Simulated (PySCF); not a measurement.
Gas-phase reaction: 2 MoO₂(OH)₂ + 2 NO → Mo₂O₆ + N₂ + 2 H₂O₂

Energies from PySCF (xtb for GFN2), thermal terms from the rigid-rotor harmonic-oscillator model, ideal gas at 1 bar. S°(298 K) at PBE0/def2-TZVP differs from the NASA 1993 table for H₂O₂ (-8 J/mol/K); whether the harmonic model or the table's entry is off was not settled. † marks an energy on the PBE0/def2-TZVP geometry and frequencies; other levels use their own. CCSD(T) freezes the core. Open shells (unrestricted): NO (multiplicity 2, electronic degeneracy 4); the rest are closed-shell singlets. GFN2 has no spin-polarisation term. Spin-orbit splitting is ignored; it lowers the true energy and changes the entropy of NO. B3LYP is the form with VWN-RPA correlation. Mo: scalar-relativistic def2 core potential, no spin-orbit coupling. No R ln 2 is added for the mirror-image form of MoO₂(OH)₂, H₂O₂. CCSD(T) isn't extrapolated to the basis-set limit. The harmonic model lacks anharmonicity and excited electronic states, which grow with temperature; levels with a mode under 35 cm⁻¹ are left out. Internal rotation in H₂O₂ is treated as a harmonic vibration of one conformer, which makes the entropy rough. Soft modes under 120 cm⁻¹ make the harmonic entropy rough for Mo₂O₆. Warning, large T1 diagnostic: Mo₂O₆, MoO₂(OH)₂ (CCSD(T)/def2-SVP†). Warning, point group unlike the PBE0 one: H₂O₂, MoO₂(OH)₂ (GFN2-xTB).

ΔH° and ΔS° at 298 K: B3LYP/def2-TZVP† 181 kJ, -55 J/K; BLYP/def2-TZVP† 170 kJ, -55 J/K; CCSD(T)/def2-SVP† 160 kJ, -55 J/K; GFN2-xTB 61 kJ, -36 J/K; M06-2X/def2-TZVP† 162 kJ, -55 J/K; PBE0/def2-TZVP 176 kJ, -55 J/K.

Task: With the heat capacities included, give log10 K (1 bar) at 600, 800, 1200, 2000, 2500 K from B3LYP/def2-TZVP†, BLYP/def2-TZVP†, CCSD(T)/def2-SVP†, GFN2-xTB, M06-2X/def2-TZVP†, PBE0/def2-TZVP.

Result: 
| T (K) | B3LYP/def2-TZVP† | BLYP/def2-TZVP† | CCSD(T)/def2-SVP† | GFN2-xTB | M06-2X/def2-TZVP† | PBE0/def2-TZVP |
|---|---|---|---|---|---|---|
| 600 | -18.8 | -17.9 | -17.0 | -7.4 | -17.2 | -18.4 |
| 800 | -15.0 | -14.3 | -13.7 | -6.2 | -13.8 | -14.7 |
| 1200 | -11.3 | -10.9 | -10.4 | -5.1 | -10.5 | -11.1 |
| 2000 | -8.4 | -8.2 | -7.9 | -4.3 | -8.0 | -8.3 |
| 2500 | -7.6 | -7.4 | -7.2 | -4.1 | -7.2 | -7.5 |
